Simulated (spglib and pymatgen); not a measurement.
## Hf₉Re₄O₃ in P6₃/mmc

Space group P6₃/mmc (No. 194); a = b = 8.4093 Å, c = 8.4912 Å, α = β = 90.00°, γ = 120.00°

```csv
atom,site,symmetry,x,y,z
Hf,6h,mm2,0.0960,0.5480,0.2500
Hf,12k,.m.,0.4038,0.2019,0.0614
Re,6h,mm2,0.1102,0.2203,0.2500
Re,2a,-3m.,0.0000,0.0000,0.0000
O,6g,.2/m.,0.5000,0.5000,0.5000
```

The cell is strained by +2 % along [001]; perpendicular directions and fractional coordinates are kept.

Give the symmetry of the changed crystal and its independent sites.

Hexagonal, point group 6/mmm (order 24, from 24), Pearson symbol hP32. Sites in one of the equivalent settings:

Space group P6₃/mmc (No. 194); a = 8.409 Å, b = 8.409 Å, c = 8.661 Å, α = 90.00°, β = 90.00°, γ = 120.00°

| atom | site | symmetry | x | y | z |
|---|---|---|---|---|---|
| Hf | 6h | mm2 | 0.0960 | 0.5480 | 0.2500 |
| Hf | 12k | .m. | 0.4038 | 0.2019 | 0.0614 |
| Re | 6h | mm2 | 0.1102 | 0.2203 | 0.2500 |
| Re | 2a | -3m. | 0.0000 | 0.0000 | 0.0000 |
| O | 6g | .2/m. | 0.5000 | 0.5000 | 0.5000 |

Structure: Materials Project mp-1212448, relaxed with DFT. (spglib and pymatgen; tolerance 0.01 Å.)
